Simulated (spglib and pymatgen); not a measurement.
## CaHo2Te4: one structure

This cell was written in a non-standard basis with a shifted origin.

```
CELL_PARAMETERS angstrom
     -2.38880     0.00000     7.32157
      7.50754     4.39202     0.00000
      0.00000     4.39202     0.00000
ATOMIC_POSITIONS crystal
  Ca 0.04354 0.84766 0.43581
  Ho 0.54354 0.34766 0.93581
  Ho 0.54354 0.84766 0.93581
  Te 0.29973 0.10821 0.67526
  Te 0.78014 0.09336 0.19011
  Te 0.78735 0.58711 0.19636
  Te 0.30694 0.60196 0.68151
```

Task: Find the space group, the conventional cell and the occupied Wyckoff positions.

Result: Monoclinic, point group 2/m, Pearson symbol mP7; the primitive cell holds 7 atoms. Sites, in one of the equivalent choices of origin:

Space group P2/m (No. 10); a = 7.5075 Å, b = 4.3920 Å, c = 7.7014 Å, α = γ = 90.00°, β = 108.07°

```csv
atom,site,symmetry,x,y,z
Ca,1g,2/m,0.5000,0.0000,0.5000
Ho,1a,2/m,0.0000,0.0000,0.0000
Ho,1e,2/m,0.5000,0.5000,0.0000
Te,2n,m,0.2395,0.5000,0.2438
Te,2m,m,0.7457,0.0000,0.2366
```

The structure is the DFT-relaxed one (GGA, GGA+U or r2SCAN) of Materials Project entry mp-1227385. Worked out with spglib and pymatgen to 0.01 Å.
